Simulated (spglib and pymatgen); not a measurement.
Simulated powder pattern, Cu Kα, λ = 1.54184 Å (kinematic, ideal powder, no thermal factors, no anomalous dispersion; the 14 strongest lines at most, above 1 %, up to 2θ = 90°):

```
2θ (°)  I/Imax (%)
------  ----------
21.79           10
31.01          100
38.22          3.3
44.42           18
50.01          4.6
55.16           38
64.64           12
69.09          2.3
73.42           16
77.64          1.4
81.81          4.0
85.93          1.2
```

Task: To which candidate does the pattern belong?
A. BaZn, Pm-3m (No. 221), a = b = c = 4.0785 Å, α = β = γ = 90.00°
B. ZnSe, F-43m (No. 216), a = b = c = 5.6649 Å, α = β = γ = 90.00°
C. BaZn2, C2/c (No. 15), a = 9.5040 Å, b = 7.5743 Å, c = 5.0744 Å, α = γ = 90.00°, β = 121.18°
D. ZnS, P6₃mc (No. 186), a = b = 3.8089 Å, c = 12.4526 Å, α = β = 90.00°, γ = 120.00°

Result: A, BaZn, Pm-3m (No. 221), a = b = c = 4.0785 Å, α = β = γ = 90.00°

Other candidates: ZnS, DFT-relaxed, Materials Project mp-10281; BaZn2, DFT-relaxed, Materials Project mp-30435; ZnSe, DFT-relaxed, Materials Project mp-1190.

Structure: Materials Project mp-902, relaxed with DFT. Analysis: spglib and pymatgen, 0.01 Å.
